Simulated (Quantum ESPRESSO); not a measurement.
## Quick settings and what they miss: AgAu (P1, 2 atoms in the cell)

Self-consistent single point.

```yaml
crystal:
  lattice:
    - [1.45759, 0.84154, 4.73064]
    - [-1.45759, 0.84154, 4.73064]
    - [0.00000, -1.68308, 4.73064]
  atoms:
    - { symbol: Ag, position: [0.00204, 0.00906, 0.98981] }
    - { symbol: Au, position: [0.49796, 0.49094, 0.51019] }
```

Level of theory: PBEsol, GBRV 1.5 ultrasoft (PBESOL) pseudopotentials (plane waves; Quantum ESPRESSO 7.5).

Base settings: ecutwfc = 40 Ry; ecutrho = 320 Ry; occupations = smearing; smearing = gauss; degauss = 0.0147 Ry; potentials = {Ag: ag_pbesol_v1.4.uspp.F.UPF, Au: au_pbesol_v1.uspp.F.UPF}; K_POINTS = automatic 10 10 10 0 0 0; conv_thr = 1e-10 Ry.

Tight run (finer mesh or higher cutoff; not a proven limit): ecutwfc: 40 Ry → 56 Ry; ecutrho: 320 Ry → 448 Ry; conv_thr: 1e-10 Ry → 7.3e-11 Ry; K_POINTS: automatic 10 10 10 0 0 0 → automatic 14 14 14 0 0 0. It gave Fermi level (on the code's own zero) 15.80 eV; pressure -4.95 GPa; largest force (vector length) 0.088 eV/Å.

Quick runs, as changes from the base:
- A: the base itself
- B: ecutwfc: 40 Ry → 32 Ry; ecutrho: 320 Ry → 256 Ry; K_POINTS: automatic 10 10 10 0 0 0 → automatic 6 6 6 0 0 0
- C: ecutwfc: 40 Ry → 24 Ry; ecutrho: 320 Ry → 192 Ry; conv_thr: 1e-10 Ry → 7.3e-05 Ry; K_POINTS: automatic 10 10 10 0 0 0 → automatic 1 1 1 0 0 0
- D: ecutwfc: 40 Ry → 28 Ry; ecutrho: 320 Ry → 224 Ry; K_POINTS: automatic 10 10 10 0 0 0 → automatic 8 8 8 0 0 0
- E: K_POINTS: automatic 10 10 10 0 0 0 → automatic 4 4 4 1 1 1
- F: ecutwfc: 40 Ry → 24 Ry; ecutrho: 320 Ry → 192 Ry; smearing: gauss → cold; degauss: 0.0147 Ry → 0.019992 Ry; K_POINTS: automatic 10 10 10 0 0 0 → automatic 3 3 3 0 0 0

Energies are extrapolated to zero smearing width, which holds to low order in the width alone (under cold and Methfessel-Paxton smearing the free energy itself is taken).

Dashes: pressure of C, not trusted under this conv_thr with d or f elements; time of C, F, under 30 s.

The count of work is k-points × plane waves × bands × iterations; it is no time. Core times come from one kind of shared machine and are given to one figure; runs under 30 s give none.

The starting cell comes from a database of computed structures (which also holds hypothetical and non-ambient phases and stackings), without a prior relaxation at this level. Its atoms were displaced at random from the sites of space group no. 166. In the base run, with a pressure of about -5 GPa the cell is away from its equilibrium volume at this level.

```tsv
run	energy less tight (meV/atom)	pressure less tight (GPa)	largest miss in a force vector (eV/Å)	count of work / tight	core time / tight (rough)
A	32.7	-0.51	0.001	0.20	0.2
B	82.8	-0.25	0.005	0.035	0.05
C	-2902.4	–	0.471	0.00012	–
D	194.3	-14.98	0.004	0.067	0.06
E	148.0	-0.07	0.010	0.013	0.02
F	1006.4	-88.03	0.005	0.0030	–
```

Among the runs at the tight run's level, the energy misses run from 32.7 to 2902.4 meV/atom.
